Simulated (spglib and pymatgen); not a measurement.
Space group Cmcm (No. 63); a = 4.351 Å, b = 19.098 Å, c = 4.534 Å, α = 90.00°, β = 90.00°, γ = 90.00°

```json
[
 {"atom": "Li", "site": "4c", "symmetry": "m2m", "x": "0.0000", "y": "0.1734", "z": "0.7500"},
 {"atom": "Tb", "site": "4c", "symmetry": "m2m", "x": "0.0000", "y": "0.6061", "z": "0.2500"},
 {"atom": "Sn", "site": "4c", "symmetry": "m2m", "x": "0.0000", "y": "0.0437", "z": "0.7500"},
 {"atom": "Sn", "site": "4c", "symmetry": "m2m", "x": "0.0000", "y": "0.2476", "z": "0.2500"}
]
```

In the conventional cell, repeated periodically, the Tb atom at (0.0000, 0.6061, 0.2500) of the first cell is replaced by Sc; no atom relaxes.

Q: Give the symmetry of the changed crystal and its independent sites.

A: Orthorhombic, point group mm2 (order 4, from 8), Pearson symbol oP16. Geometry alone; nothing is said of energy. Sites in one of the equivalent settings:

Space group Pmm2 (No. 25); a = 4.3511 Å, b = 4.5337 Å, c = 19.0984 Å, α = β = γ = 90.00°

```tsv
atom	site	symmetry	x	y	z
Li	1c	mm2	0.5000	0.0000	0.3266
Li	1b	mm2	0.0000	0.5000	0.1734
Tb	1c	mm2	0.5000	0.0000	0.1061
Sc	1b	mm2	0.0000	0.5000	0.3939
Sn	1c	mm2	0.5000	0.0000	0.4563
Sn	1b	mm2	0.0000	0.5000	0.0437
Sn	1a	mm2	0.0000	0.0000	0.2476
Sn	1d	mm2	0.5000	0.5000	0.2524
Li	1a	mm2	0.0000	0.0000	0.8266
Li	1d	mm2	0.5000	0.5000	0.6734
Tb	1a	mm2	0.0000	0.0000	0.6061
Tb	1d	mm2	0.5000	0.5000	0.8939
Sn	1a	mm2	0.0000	0.0000	0.9563
Sn	1d	mm2	0.5000	0.5000	0.5437
Sn	1c	mm2	0.5000	0.0000	0.7476
Sn	1b	mm2	0.0000	0.5000	0.7524
```

Structure: Materials Project mp-1078515, relaxed with DFT. Worked out with spglib and pymatgen to 0.01 Å.
